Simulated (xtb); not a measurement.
trifluoroiodomethane (CF3I), singlet, geometry from GFN2-xTB; GFN2-xTB (xtb 6.7.1).

Here is a job for xtb.
```
$ xtb mol.xyz --gfn 2 --acc 30 --json

# file mol.xyz
5

F     -1.66535810     1.18875203    -0.23640787
C     -1.18219702    -0.02355094    -0.03090795
F     -1.66741670    -0.47662579     1.11129972
F     -1.60546198    -0.81050249    -1.00399960
I      0.97240214     0.01937154     0.02542297
```

Predict the main parts of the log of this xtb run.


```
   ID    Z sym.   atoms
    1    9 F      1, 3, 4
    2    6 C      2
    3   53 I      5

           -------------------------------------------------
          |                Calculation Setup                |
           -------------------------------------------------

           -------------------------------------------------
          |                 G F N 2 - x T B                 |
           -------------------------------------------------

          ...................................................
          :                      SETUP                      :
          :.................................................:
          :  # basis functions                  26          :
          :  # atomic orbitals                  25          :
          :  # shells                           11          :
          :  # electrons                        32          :
          :  max. iterations                   250          :
          :  Hamiltonian                  GFN2-xTB          :
          :  restarted?                      false          :
          :  GBSA solvation                  false          :
          :  PC potential                    false          :
          :  electronic temp.          300.0000000     K    :
          :  accuracy                   30.0000000          :
          :  -> integral cutoff          0.2000000E+02      :
          :  -> integral neglect         0.3000000E-06      :
          :  -> SCF convergence          0.3000000E-04 Eh   :
          :  -> wf. convergence          0.3000000E-02 e    :
          :  Broyden damping             0.4000000          :
          :  net charge                          0          :
          :  unpaired electrons                  0          :
          ...................................................

 iter      E             dE          RMSdq      gap      omega  full diag
   1    -20.0348928 -0.200349E+02  0.902E+00    6.23       0.0  T
   2    -20.1571186 -0.122226E+00  0.136E+01    4.41       1.0  T
   3    -20.1518231  0.529548E-02  0.144E+01    4.39       1.0  T
   4    -20.1833509 -0.315278E-01  0.787E-01    4.48       1.0  T
   5    -20.1833766 -0.256376E-04  0.644E-01    4.49       1.0  T
   6    -20.1834468 -0.702399E-04  0.221E-01    4.48       1.0  T
   7    -20.1834540 -0.719917E-05  0.657E-02    4.47       1.0  T
   8    -20.1834557 -0.171943E-05  0.100E-02    4.47       4.5  T
   9    -20.1834558 -0.580469E-07  0.313E-03    4.47      14.3  T

[...]
         :: total energy             -20.139653146776 Eh    ::
[...]
        24                          0.0993564               2.7036
        25                          0.3024925               8.2312
      -------------------------------------------------------------
                  HL-Gap            0.1643205 Eh            4.4714 eV
             Fermi-level           -0.3860582 Eh          -10.5052 eV

     #   Z          covCN         q      C6AA      α(0)
     1   9 F        0.891    -0.165    10.873     3.896
     2   6 C        3.308     0.506    17.384     6.661
     3   9 F        0.891    -0.165    10.873     3.896
     4   9 F        0.891    -0.165    10.873     3.896
     5  53 I        1.254    -0.012   372.783    33.330

 Mol. C6AA /au·bohr⁶  :       1087.922243
 Mol. C8AA /au·bohr⁸  :      60718.169291
 Mol. α(0) /au        :         51.678832

Wiberg/Mayer (AO) data.
largest (>0.10) Wiberg bond orders for each atom

 ---------------------------------------------------------------------------
     #   Z sym  total        # sym  WBO       # sym  WBO       # sym  WBO
 ---------------------------------------------------------------------------
     1   9 F    1.141 --     2 C    0.991
     2   6 C    3.846 --     3 F    0.991     4 F    0.991     1 F    0.991
                             5 I    0.873
     3   9 F    1.141 --     2 C    0.991
     4   9 F    1.141 --     2 C    0.991
     5  53 I    1.053 --     2 C    0.873
 ---------------------------------------------------------------------------

Topologies differ in total number of bonds
Writing topology from bond orders to xtbtopo.mol

molecular dipole:
                 x           y           z       tot (Debye)
 q only:        0.386       0.008       0.010
   full:       -0.328      -0.007      -0.009       0.835
molecular quadrupole (traceless):
                xx          xy          yy          xz          yz          zz
 q only:       -0.949      -0.028       0.475      -0.037      -0.001       0.474
  q+dip:       -3.516      -0.105       1.759      -0.138      -0.003       1.757
   full:       -1.833      -0.055       0.917      -0.072      -0.001       0.916

           -------------------------------------------------
          | TOTAL ENERGY              -20.139653146776 Eh   |
          | GRADIENT NORM               0.000015232221 Eh/α |
          | HOMO-LUMO GAP               4.471389143552 eV   |
           -------------------------------------------------

normal termination of xtb
```
